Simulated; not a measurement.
# The gap of SrTlBr3 (cubic perovskite) (Pm-3m): a ladder of methods and an error budget, part 2 of 2

Wanted: the gap of SrTlBr3 (cubic perovskite) (Pm-3m) by functionals, hybrids and G0W0, carried to the basis limit, with what remains uncertain.

Density functionals, hybrids, G0W0, plane waves, PAW. Known limits of the many-body steps: not at the basis limit; no spin-orbit coupling; coarse k mesh.

So far. Step 4 (PBE+SOC): The gap stands −0.51 eV against PBE. Step 5 (r2SCAN): The gap stands +0.45 eV against PBE.

### 6. HSE06

HSE06 mixes in a quarter of exact exchange at short range. Exchange couples all pairs of k points, which makes a full band path dear, so levels are read on the mesh and at chosen points.

This step: DFT, HSE06, plane waves, PAW.

File input.yaml:

```yaml
crystal:
  lattice:
    - [5.8582312201, 0.0, 0.0]
    - [0.0, 5.8582312201, 0.0]
    - [0.0, 0.0, 5.8582312201]
  atoms:
    - { symbol: Tl, position: [0.0, 0.0, 0.0] }
    - { symbol: Sr, position: [0.5, 0.5, 0.5] }
    - { symbol: Br, position: [0.5, 0.5, 0.0] }
    - { symbol: Br, position: [0.5, 0.0, 0.5] }
    - { symbol: Br, position: [0.0, 0.5, 0.5] }
kpoints:
  mp_grid: { grid: [4, 4, 4] }
  band_path:
    path: [[0.0, 0.0, 0.0], [0.0, 0.5, 0.0], [0.5, 0.5, 0.0], [0.5, 0.5, 0.5]]
    npoints: 1
hamiltonian:
  xc: hse06
scf:
  occupations: { method: fixed }
  n_extra_bands: 5
output:
  eigenvalues: true
```

Launch:

```sh
$ dft run input.yaml --threads 4 --pin off --max-ram 17510MiB --backend cpu --events-out ev --progress --plain --runs-dir out
```

Numbers of over 12 decimals in the logs are rounded to 6 here.

Log:

```text
[...]
davidson cushion auto → on  (no smearing: the cushion is to keep the highest requested band from converging to the state above it; pin scf.eigensolver.cushion to override)
Crystal: 5 atoms, lattice volume = 201.048 Å³
Basis set: ecut = 420 eV, 3887 PW (Γ)
Bands: 27, of which v1, the nominal top of the filled ones, is band 22 counted from 1 (21 counted from 0)
Symmetry: 48 space group operations
[...]
k-points: 10 of 64
[...]
E sigma→0 (E₀):  -23357.639634 eV
Fermi energy:    1.012709 eV
[...]
--- Band table (eV; the first three rows and the last of 10) ---
  k-point 0: bands = [... 18 lower, 0.4782, 0.7132, 0.7132, 0.7132, 6.8115, 6.8115, 6.8115, 7.5649, ... 1 higher]
  k-point 1: bands = [... 18 lower, 0.4279, 0.4360, 0.6705, 0.6705, 5.8502, 6.5421, 6.5421, 7.6293, ... 1 higher]
  k-point 2: bands = [... 18 lower, 0.3791, 0.4239, 0.6671, 0.6671, 5.2532, 6.3458, 6.3458, 7.6993, ... 1 higher]
  k-point 9: bands = [... 18 lower, -0.4732, 1.0127, 1.0127, 1.0127, 6.6622, 6.6622, 6.6622, 9.2186, ... 1 higher]
[key lines of the parts left out:]
Free energy (F): -23357.639634 eV
```

Wall time 40 s (4 threads of Arm Neoverse V2, shared host); peak memory 3.6 GiB; 2.4 min of CPU time.

Numbers from this step:

```yaml
gap: 4.241 eV
valence_top_at: R
conduction_bottom_at: X
least_direct_gap: 4.586 eV
```

The gap stands +1.06 eV against PBE.

### 7. G0W0, 2×2×2 mesh, 151 empty bands, screening to 48 eV

Now the one-shot GW correction: screening in the RPA, then the self-energy of the levels asked for.

This step: G0W0 on PBE, plane waves, PAW.

input.yaml: that of step 6 with these lines changed.

```diff
@@ -12,12 +12,12 @@
 kpoints:
-  mp_grid: { grid: [4, 4, 4] }
-  band_path:
-    path: [[0.0, 0.0, 0.0], [0.0, 0.5, 0.0], [0.5, 0.5, 0.0], [0.5, 0.5, 0.5]]
-    npoints: 1
+  mp_grid: { grid: [2, 2, 2] }
 hamiltonian:
-  xc: hse06
+  xc: pbe
 scf:
   occupations: { method: fixed }
-  n_extra_bands: 5
-output:
-  eigenvalues: true
+gw:
+  n_empty_bands: 151
+  ecut_chi: 48
+  qp_bands: [v2, c2]
+  qp_kpoints: band_edges
+  screening: { model: contour_deformation }
```

Log:

```text
[...]
Crystal: 5 atoms, lattice volume = 201.048 Å³
Basis set: ecut = 420 eV, 3887 PW (Γ)
Bands: 27, of which v1, the nominal top of the filled ones, is band 22 counted from 1 (21 counted from 0)
Symmetry: 48 space group operations
[...]
k-points: 4 of 8
[...]
1    24      6.0151    -5.7973    -3.0476    -9.7779  0.8007     6.9679     6.9480  root
[...]
3    21      1.8235   -19.5503     2.8162   -15.7725  0.7681     0.8409     0.8618  root
     3    22      1.8235   -19.5503     2.8162   -15.7725  0.7681     0.8409     0.8618  root
     3    23      6.3094    -6.5221    -3.0940   -10.6088  0.7926     7.3278     7.3022  root
     3    24      6.3094    -6.5221    -3.0940   -10.6088  0.7926     7.3278     7.3022  root
[key lines of the parts left out:]
SCF converged after 6 iterations
Free energy (F): -23345.463270 eV
Fermi energy:    1.823484 eV
```

The job ended after 4.4 s (4 threads; peak memory 0.73 GiB).

Numbers from this step:

* bands summed: 173
* RPA ε∞ on this mesh (eigenvalues): 3.350, 3.350, 3.350
* plane waves in the screening matrix: 147
* G0W0 gap on the mesh: 4.828 eV
* k of the valence top: -0.5, -0.5, -0.5
* k of the conduction bottom: 0, 0, -0.5
* starting gap on the mesh: 3.172 eV
* least direct G0W0 gap on the computed points: 5.196 eV

The gap on the mesh goes from 3.17 eV to 4.83 eV, a correction of +1.66 eV. Between the two edge states, bare exchange in place of the xc potential would open the gap by 7.38 eV, and correlation takes back 5.72 eV.

### 8. G0W0, 2×2×2 mesh, 600 empty bands, screening to 120 eV

Bands and screening cutoff are moved together, since each hides the error of the other.

input.yaml: that of step 7 with these lines changed.

```diff
@@ -18,4 +18,4 @@
 gw:
-  n_empty_bands: 151
-  ecut_chi: 48
+  n_empty_bands: 600
+  ecut_chi: 120.0
   qp_bands: [v2, c2]
```

Log:

```text
[...]
Crystal: 5 atoms, lattice volume = 201.048 Å³
Basis set: ecut = 420 eV, 3887 PW (Γ)
Bands: 27, of which v1, the nominal top of the filled ones, is band 22 counted from 1 (21 counted from 0)
Symmetry: 48 space group operations
[...]
k-points: 4 of 8
[...]
SCF iter   1: F=—  HF=-23345.463331 eV  |F-HF|=—  |Δ(HF+E_count)|=         —  Δρ=1.02e-3  dr2=4.55e-3  ethr=1.77e-3  ⟨swp⟩=4.8  Hψ=490  notcnv=0  defer=8
[...]
SCF iter   6: F=-23345.463270 eV  HF=-23345.463270 eV  |F-HF|=9.85e-9  |Δ(HF+E_count)|=   1.53e-7  Δρ=1.94e-6  dr2=9.06e-9  ethr=1.88e-10  ⟨swp⟩=10.2  Hψ=533  notcnv=0
SCF 1 converged in 6 iterations: F = -23345.463270 eV  dr2 = 9.06e-9
[...]
G₀W₀ screening: q 1/4
[... further progress lines ...]
SCF converged after 6 iterations
Free energy (F): -23345.463270 eV
[...]
Internal energy: -23345.463270 eV  (E = F + TS)
E sigma→0 (E₀):  -23345.463270 eV
Fermi energy:    1.823484 eV
[...]
--- Band table (eV) ---
  k-point 0: bands = [... 18 lower, 1.3304, 1.5373, 1.5373, 1.5373, 6.4335, 6.4335, 6.4335, 7.1241, ... 1 higher]
  k-point 1: bands = [... 18 lower, 1.2259, 1.2332, 1.5025, 1.5025, 4.9951, 6.0151, 6.0151, 7.2348, ... 1 higher]
  k-point 2: bands = [... 18 lower, 0.9898, 1.0305, 1.0305, 1.8216, 5.6159, 5.7437, 5.7437, 8.4804, ... 1 higher]
  k-point 3: bands = [... 18 lower, 0.4105, 1.8235, 1.8235, 1.8235, 6.3094, 6.3094, 6.3094, 8.8722, ... 1 higher]
[...]
0    21      1.5373   -19.7216     2.4211   -15.8850  0.7640     0.0724     0.1218  root
     0    22      1.5373   -19.7216     2.4211   -15.8850  0.7640     0.0724     0.1218  root
     0    23      6.4335    -6.2493    -3.4664   -10.4481  0.7876     7.1801     7.1659  root
     0    24      6.4335    -6.2493    -3.4664   -10.4481  0.7876     7.1801     7.1659  root
     1    21      1.5025   -19.6363     2.4660   -15.7474  0.7611     0.0278     0.0796  root
     1    22      1.5025   -19.6363     2.4660   -15.7474  0.7611     0.0278     0.0796  root
     1    23      4.9951    -4.8372    -3.1034    -8.4409  0.8163     5.4995     5.4954  root
     1    24      6.0151    -5.7973    -3.3132    -9.7779  0.7988     6.6921     6.6825  root
     2    21      1.0305   -18.3759     2.5644   -14.3759  0.7511    -0.4681    -0.4050  root
     2    22      1.8216   -19.5629     2.4071   -15.7737  0.7598     0.3918     0.4394  root
     2    23      5.6159    -4.8910    -3.2426    -8.7528  0.8079     6.2425     6.2350  root
     2    24      5.7437    -6.2494    -3.1815   -10.0247  0.8022     6.3443     6.3374  root
     3    21      1.8235   -19.5503     2.3979   -15.7725  0.7598     0.3961     0.4436  root
     3    22      1.8235   -19.5503     2.3979   -15.7725  0.7598     0.3961     0.4436  root
     3    23      6.3094    -6.5221    -3.3910   -10.6088  0.7902     7.0169     7.0051  root
     3    24      6.3094    -6.5221    -3.3910   -10.6088  0.7902     7.0169     7.0051  root
```

It took 43 s on 4 threads; peak memory 2.9 GiB; 2.8 min of CPU time.

This step gave:

* bands summed: 622
* RPA ε∞ on this mesh (eigenvalues): 3.330, 3.330, 3.330
* plane waves in the screening matrix: 619
* q-points in the mesh: 8
* G0W0 gap on the mesh: 5.052 eV
* k of the valence top: -0.5, -0.5, -0.5
* k of the conduction bottom: 0, 0, -0.5
* starting gap on the mesh: 3.172 eV
* Z at the valence top: 0.7598
* Z at the conduction bottom: 0.8163
* least direct G0W0 gap on the computed points: 5.416 eV

Against the run with 2×2×2 mesh, 151 empty bands, screening to 48 eV, the gap moves by +0.22 eV.

Limits: finite bands, cutoff and mesh; no spin-orbit coupling; coarse k mesh. v1 is the top filled band, c1 the lowest empty one. Levels before and after the correction, in eV, zero at the valence-band top of each column:

|  | conduction bottom | valence top |
| --- | --- | --- |
| Kohn-Sham | 3.17 | 0.00 |
| G0W0 | 5.05 | 0.00 |

```csv
,level,occupation,energy (eV)
Kohn-Sham,(0 0 -0.5) v2-v1,2,-0.321
Kohn-Sham,(0 0 -0.5) c1,0,3.172
Kohn-Sham,(0 0 -0.5) c2,0,4.192
Kohn-Sham,(-0.5 -0.5 -0.5) v2-v1,2,0.000
Kohn-Sham,(-0.5 -0.5 -0.5) c1-c2,0,4.486
G0W0,(0 0 -0.5) v2-v1,2,-0.364
G0W0,(0 0 -0.5) c1,0,5.052
G0W0,(0 0 -0.5) c2,0,6.239
G0W0,(-0.5 -0.5 -0.5) v2-v1,2,0.000
G0W0,(-0.5 -0.5 -0.5) c1-c2,0,6.562
```

The parts of the quasiparticle energy at the two band edges (eV; QP = start + Σx + Σc − Vxc):

| run | edge | start | Σx | Σc | Vxc | Z | QP |
| --- | --- | --- | --- | --- | --- | --- | --- |
| 173 bands | valence top | 1.82 | -19.55 | 2.82 | -15.77 | 0.77 | 0.86 |
| 173 bands | conduction bottom | 5.00 | -4.84 | -2.91 | -8.44 | 0.82 | 5.69 |
| 622 bands | valence top | 1.82 | -19.55 | 2.40 | -15.77 | 0.76 | 0.44 |
| 622 bands | conduction bottom | 5.00 | -4.84 | -3.10 | -8.44 | 0.82 | 5.50 |

### 9. The ladder

Times are wall times on 4 threads of Arm Neoverse V2, shared host, good to a factor of about two. G0W0 rows are gaps on the mesh, lowered by the amount that the mesh misses the start's edges, a rough step that assumes the same correction there.

| level | gap (eV) | least direct gap (eV) | time |
| --- | --- | --- | --- |
| PBE | 3.18 | 3.50 | 2.4 s |
| PBE+SOC | 2.67 | 2.92 | 7.2 s |
| r2SCAN | 3.63 | 3.96 | 2.9 s |
| HSE06 | 4.24 | 4.59 | 40 s |
| G0W0@PBE (151 empty bands) | 4.83 | - | 4.4 s |
| G0W0@PBE (600 empty bands) | 5.05 | - | 43 s |

### 10. Adding up the best estimate

```csv
term,eV,running total (eV)
"G0W0 on the mesh, top rung",5.052,5.052
"to the limit, by a line in one over the bands through the two top rungs",+0.086,5.138
"spin-orbit change, from PBE",−0.510,4.628
```

### 11. Summary of results

```json
{
  "PBE gap": "3.18 eV, indirect",
  "HSE06": "4.24 eV",
  "G0W0, top rung on the mesh": "5.05 eV",
  "best estimate, G0W0@PBE with spin-orbit change": "4.63 eV",
  "GW settings of the top rung": "2×2×2 mesh, 600 empty bands, screening to 120 eV",
  "known limits": "one-shot GW, static lattice; one k mesh, untested; coarse k mesh"
}
```

In words: The best estimate for G0W0@PBE is 4.63 eV, indirect by PBE+SOC, against 2.67 eV at the start (both with spin-orbit coupling). The limit rests on the two highest rungs, unchecked by another pair. Among the functionals HSE06 comes nearest: −0.90 eV from the estimate without its spin-orbit term (5.14 eV). A spin-orbit term this large, taken from DFT and added afterwards, is rough: it also changes the screening and the orbitals that GW builds on. All runs took 1.8 min, 45 % of it in G0W0. The 2×2×2 mesh is coarse for this cell (its supercell is 12 Å along the shortest edge). The RPA ε∞ on it, from the PBE start, is 3.33; such meshes misread the long-range screening, most where the gap is narrow. This is the ideal cubic cell; many perovskites, halides above all, are cubic only on average, and local tilts or off-centring can widen the gap.

[Paths, hosts, dates, memory and timing lines, banners, echoed tables and standing remarks are left out of the program output.]

[Logs are printed without paths, hosts, clocks, repeated set-up lines and the standing remarks that a program may print on its own settings, such as how far it seeks lower states.]

[Runs of the session that timed out or met a known fault of the program may be left out.]

[Cells called generated may have been cut or substituted from an entry of the Crystallography Open Database or the Materials Project.]

[Hosts, paths, dates, database ids (printed as entryN), source tags and the programs' standing remarks are cut or masked in the printed files.]
